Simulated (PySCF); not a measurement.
Gas-phase reaction: InBr3 + H2 ⇌ InBr + 2 HBr

Method: PySCF energies plus ideal-gas RRHO corrections (1 bar). † marks an energy on the PBE0/def2-TZVP geometry and frequencies; other levels use their own. MP2 and CCSD(T) freeze the core. All species are closed-shell singlets. B3LYP is the form with VWN-RPA correlation. In: scalar-relativistic def2 core potential, no spin-orbit coupling. Br: all electrons, no relativistic terms. MP2 isn't extrapolated to the basis-set limit. CCSD(T) isn't extrapolated to the basis-set limit.

```
level              ΔH°(298 K), kJ
-----------------  --------------
B3LYP/def2-TZVP†                ?
BLYP/def2-TZVP†               102
CCSD(T)/def2-SVP†             144
HF/def2-TZVP†                   ?
MP2/def2-SVP†                   ?
MP2/def2-TZVPP†               156
PBE/def2-SVP                  121
PBE0/def2-SVP†                131
r2SCAN/def2-TZVP†               ?
LDA/def2-TZVP†                151
```

Complete the blanks.


- B3LYP/def2-TZVP†, ΔH°(298 K), kJ: 118
- HF/def2-TZVP†, ΔH°(298 K), kJ: 156
- MP2/def2-SVP†, ΔH°(298 K), kJ: 173
- r2SCAN/def2-TZVP†, ΔH°(298 K), kJ: 163
